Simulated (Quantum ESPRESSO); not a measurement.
```yaml
crystal:
  lattice:
    - [0.00000, 4.59944, 4.59944]
    - [4.59944, 0.00000, 4.59944]
    - [4.59944, 4.59944, 0.00000]
  atoms:
    - { symbol: K, position: [0.50000, 0.50000, 0.50000] }
    - { symbol: Rb, position: [0.75000, 0.75000, 0.75000] }
    - { symbol: Rb, position: [0.25000, 0.25000, 0.25000] }
    - { symbol: Sc, position: [0.00000, 0.00000, 0.00000] }
    - { symbol: F, position: [0.77859, 0.22141, 0.22141] }
    - { symbol: F, position: [0.22141, 0.77859, 0.77859] }
    - { symbol: F, position: [0.22141, 0.77859, 0.22141] }
    - { symbol: F, position: [0.77859, 0.22141, 0.77859] }
    - { symbol: F, position: [0.22141, 0.22141, 0.77859] }
    - { symbol: F, position: [0.77859, 0.77859, 0.22141] }
```
Geometry: a computed entry of the Materials Project; it was not checked against measured cells. It is KRb2ScF6 in Fm-3m; whether this form has been observed was not checked. Stability against distortions was not tested. The run has no spin polarisation.

With PBE (a modified build of Quantum ESPRESSO; gradients by PAW reconstruction on its ground state; JTH PAW datasets, 22.5 Ha):

```tsv
quantity	PBE
Vzz F (a.u.)	0.176
```

Cores are frozen. Against all-electron runs on small test molecules, this scheme's |Vzz| missed by −6 to +4 % (−29 % in KF) on F.

What does the LDA, on its own JTH datasets and the same geometry, give?


| quantity | LDA | LDA − PBE |
|---|---|---|
| Vzz F (a.u.) | 0.165 | -0.011 |

As single numbers, gradients under 0.02 a.u. lie near what cutoff and mesh leave (some 0.003 a.u. in our sweeps).
